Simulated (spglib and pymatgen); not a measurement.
A powder of Ba$_{3}$SmIr$_{2}$O$_{9}$ is hexagonal.

Simulated powder pattern, Cu Kα, λ = 1.54184 Å (kinematic, ideal powder, no thermal factors, no anomalous dispersion; the 18 strongest lines at most, above 1 %, up to 2θ = 90°):

```
2θ (°)  I/Imax (%)
------  ----------
18.10           27
24.83           13
29.55           56
29.80          100
34.76           16
39.17           11
42.47           31
46.17           17
46.43          9.2
52.75           21
52.90           21
55.93           13
56.15          9.1
61.91           18
64.66           13
70.07          9.9
84.63          8.5
85.75           11
```

Task: What lattice and cell parameters give these lines?

Result: Centring P, a = 5.9954 Å, b = 5.9954 Å, c = 14.8692 Å, α = 90.00°, β = 90.00°, γ = 120.00°. Lines: 18.10° (1 0 -1 1), 24.83° (1 0 -1 3), 29.55° (1 0 -1 4), 29.80° (1 1 -2 0), 34.76° (1 0 -1 5), 39.17° (2 0 -2 3), 42.47° (2 0 -2 4), 46.17° (1 0 -1 7), 46.43° (2 0 -2 5), 52.75° (2 1 -3 4), 52.90° (3 0 -3 0), 55.93° (2 0 -2 7), 56.15° (2 1 -3 5), 61.91° (2 2 -4 0), 64.66° (2 1 -3 7), 70.07° (3 1 -4 4), 84.63° (1 1 -2 12), 85.75° (4 1 -5 0). The structure behind the pattern has space group P6₃/mmc (No. 194); the lines alone need not fix it.

The structure is the DFT-relaxed one (GGA, GGA+U or r2SCAN) of Materials Project entry mp-1205402. Worked out with spglib and pymatgen to 0.01 Å.
